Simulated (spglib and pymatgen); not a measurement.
Simulated powder pattern, Cu Kα, λ = 1.54184 Å (kinematic, ideal powder, no thermal factors, no anomalous dispersion; the 14 strongest lines at most, above 1 %, up to 2θ = 90°):

| 2θ (°) | I/Imax (%) |
|---|---|
| 23.44 | 14 |
| 27.15 | 10 |
| 33.41 | 86 |
| 36.16 | 33 |
| 36.17 | 100 |
| 41.21 | 55 |
| 43.56 | 37 |
| 47.99 | 25 |
| 50.04 | 11 |
| 55.97 | 11 |
| 61.53 | 14 |
| 65.06 | 29 |
| 66.77 | 37 |
| 76.74 | 14 |

Which structure gives this pattern?
A. TmInPd, P-62m (No. 189), a = b = 7.6542 Å, c = 3.7362 Å, α = β = 90.00°, γ = 120.00°
B. TmInCu4, F-43m (No. 216), a = b = c = 7.1242 Å, α = β = γ = 90.00°
C. TmInPt, P-62m (No. 189), a = b = 7.5889 Å, c = 3.7917 Å, α = β = 90.00°, γ = 120.00°
D. Tm(SiPt)2, I4/mmm (No. 139), a = b = 4.1291 Å, c = 9.8352 Å, α = β = γ = 90.00°

C, TmInPt, P-62m (No. 189), a = b = 7.5889 Å, c = 3.7917 Å, α = β = 90.00°, γ = 120.00°

Other candidates: TmInCu4, DFT-relaxed, Materials Project mp-1024957; TmInPd, DFT-relaxed, Materials Project mp-1078235; Tm(SiPt)2, DFT-relaxed, Materials Project mp-7108.

Coordinates from mp-20103 of the Materials Project (computed, not measured). Analysis: spglib and pymatgen, 0.01 Å.
